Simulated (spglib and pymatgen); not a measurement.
# Er(Ni$_{2}$As)$_{2}$ in P4₂/mnm

Space group P4₂/mnm (No. 136); a = b = 7.1727 Å, c = 3.7257 Å, α = β = γ = 90.00°

```json
[
 {"atom": "Er", "site": "2b", "symmetry": "m.mm", "x": "0.0000", "y": "0.0000", "z": "0.5000"},
 {"atom": "Ni", "site": "8i", "symmetry": "m..", "x": "0.0878", "y": "0.3452", "z": "0.0000"},
 {"atom": "As", "site": "4g", "symmetry": "m.2m", "x": "0.2817", "y": "0.2817", "z": "0.5000"}
]
```

The cell is strained by -3 % along [001]; perpendicular directions and fractional coordinates are kept.

**Question.** Give the symmetry of the changed crystal and its independent sites.

**Answer.** Tetragonal, point group 4/mmm (order 16, from 16), Pearson symbol tP14. Sites in one of the equivalent settings:

Space group P4₂/mnm (No. 136); a = b = 7.173 Å, c = 3.614 Å, α = β = γ = 90.00°

| atom | site | symmetry | x | y | z |
|---|---|---|---|---|---|
| Er | 2b | m.mm | 0.0000 | 0.0000 | 0.5000 |
| Ni | 8i | m.. | 0.0878 | 0.3452 | 0.0000 |
| As | 4g | m.2m | 0.2817 | 0.2817 | 0.5000 |

Structure: Materials Project mp-510482, relaxed with DFT. Worked out with spglib and pymatgen to 0.01 Å.
